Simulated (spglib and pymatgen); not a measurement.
# Li$_{2}$In$_{2}$GeSe$_{6}$: a form to analyse

Space group Cc (No. 9); a = 12.9768 Å, b = 7.6188 Å, c = 12.8857 Å, α = 90.00°, β = 109.72°, γ = 90.00°

```csv
atom,site,symmetry,x,y,z
Li,4a,1,0.2091,0.1950,0.6586
Li,4a,1,0.0023,0.3989,0.0035
In,4a,1,0.0206,0.0901,0.3117
In,4a,1,0.3441,0.4291,0.0076
Ge,4a,1,0.2744,0.2687,0.2527
Se,4a,1,0.0153,0.2445,0.4932
Se,4a,1,0.3964,0.7246,0.1214
Se,4a,1,0.4673,0.2518,0.3059
Se,4a,1,0.2026,0.5242,0.3052
Se,4a,1,0.2261,0.0147,0.3327
Se,4a,1,0.1980,0.2380,0.0589
```

### Question
List the strongest reflections for Cu Kα radiation (λ = 1.54184 Å).

### Answer
Simulated powder pattern, Cu Kα, λ = 1.54184 Å (kinematic, ideal powder, no thermal factors, no anomalous dispersion; the 30 strongest lines at most, above 1 %, up to 2θ = 90°):

| 2θ (°) | d (Å) | I/Imax (%) | hkl |
|---|---|---|---|
| 13.70 | 6.465 | 100 | (110) |
| 14.61 | 6.065 | 23 | (002) |
| 16.65 | 5.324 | 41 | (111) |
| 21.81 | 4.075 | 16 | (112) |
| 23.65 | 3.762 | 40 | (-3 1 1) |
| 23.78 | 3.742 | 32 | (-1 1 3) |
| 24.49 | 3.634 | 27 | (021) |
| 24.77 | 3.594 | 37 | (-3 1 2) |
| 27.60 | 3.232 | 17 | (220) |
| 27.65 | 3.226 | 31 | (022) |
| 27.89 | 3.199 | 21 | (-3 1 3) |
| 27.93 | 3.195 | 63 | (-4 0 2)+(311) |
| 28.04 | 3.182 | 37 | (113) |
| 28.89 | 3.091 | 73 | (-2 2 2) |
| 29.24 | 3.054 | 20 | (400) |
| 29.46 | 3.032 | 60 | (004) |
| 30.24 | 2.956 | 28 | (-1 1 4) |
| 32.22 | 2.778 | 16 | (-2 2 3) |
| 32.54 | 2.752 | 23 | (312) |
| 41.22 | 2.190 | 23 | (-3 3 1) |
| 41.30 | 2.186 | 24 | (-1 3 3) |
| 41.82 | 2.160 | 18 | (511) |
| 42.05 | 2.149 | 19 | (115) |
| 43.94 | 2.060 | 26 | (-3 3 3) |
| 43.97 | 2.059 | 19 | (331) |
| 44.45 | 2.038 | 18 | (-6 0 4) |
| 44.50 | 2.036 | 15 | (600)+(-1 1 6) |
| 48.40 | 1.881 | 31 | (-6 2 2) |
| 48.67 | 1.871 | 37 | (-2 2 6) |
| 48.95 | 1.861 | 16 | (404) |

Structure: Materials Project mp-1191200, relaxed with DFT. Worked out with spglib and pymatgen to 0.01 Å.
